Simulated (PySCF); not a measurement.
Gas-phase reaction: GeF₄ + 4 CF₂ → GeF₂ + 2 C₂F₅

Energies from PySCF, thermal terms from the rigid-rotor harmonic-oscillator model, ideal gas at 1 bar. † marks an energy on the PBE0/def2-TZVP geometry and frequencies; other levels use their own. MP2 freezes the core. 6-31G* has spherical d functions here. Open shells (unrestricted): C₂F₅ (multiplicity 2); the rest are closed-shell singlets. B3LYP is the form with VWN-RPA correlation. Ge: all electrons, no relativistic terms. C₂F₅: computed as isolated molecules; such fragments, hydroxides, amides, oligomers or adducts are transient or little studied in the gas. MP2 isn't extrapolated to the basis-set limit; its ΔH°(298 K) is -411.9 kJ in def2-SVP and -351.1 kJ in def2-TZVPP. The harmonic model lacks anharmonicity and excited electronic states, which grow with temperature; levels with a mode under 35 cm⁻¹ are left out. Internal rotation in C₂F₅ is treated as a harmonic vibration of one conformer, which makes the entropy rough.

```tsv
level	ΔE electronic, kJ	ΔH°(298 K), kJ	ΔS°(298 K), J/K	ΔG°(800 K), kJ
B3LYP/def2-TZVP†	-408	-378	-314	-129
HF/6-31G*	-451	-416	-316	-164
HF/def2-TZVP†	-371	-341	-314	-92
MP2/def2-TZVPP†	-381	-351	-314	-102
PBE0/def2-QZVP†	-473	-443	-314	-194
PBE0/def2-TZVP	-479	-449	-314	-200
r2SCAN/def2-TZVP†	-475	-444	-314	-195
LDA/def2-TZVP†	-592	-562	-314	-313
ωB97X-V/def2-TZVP†	-408	-378	-314	-129
```
ΔH° is lowest at LDA/def2-TZVP† and highest at HF/def2-TZVP†. No reference value is set beside these.
